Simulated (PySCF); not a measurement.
Gas-phase reaction: TiCl₂(OH)₂ + Cl₂ → TiCl₄ + H₂O₂

Method: PySCF energies plus ideal-gas RRHO corrections (1 bar). † marks an energy on the PBE0/def2-TZVP geometry and frequencies; other levels use their own. CCSD(T) freezes the core. 6-31G* has spherical d functions here. All species are closed-shell singlets. TiCl₂(OH)₂: computed as isolated molecules; such fragments, hydroxides, amides, oligomers or adducts are transient or little studied in the gas. CCSD(T) isn't extrapolated to the basis-set limit. Warning, large T1 diagnostic: TiCl₄, TiCl₂(OH)₂ (CCSD(T)/def2-SVP†).

PBE0/def2-TZVP gives ΔH°(298 K) = 132 kJ.

Task: What do CCSD(T)/def2-SVP†, HF/6-31G*, PBE0/def2-QZVP† give?

Result: CCSD(T)/def2-SVP†: 120 kJ; HF/6-31G*: 176 kJ; PBE0/def2-QZVP†: 133 kJ. For scale, ΔH°(298 K) is 132 kJ at this level, 143 kJ at ωB97M-V/def2-TZVP†, and runs from 114 to 176 kJ over the 19 levels computed († marks an energy on the PBE0/def2-TZVP geometry).
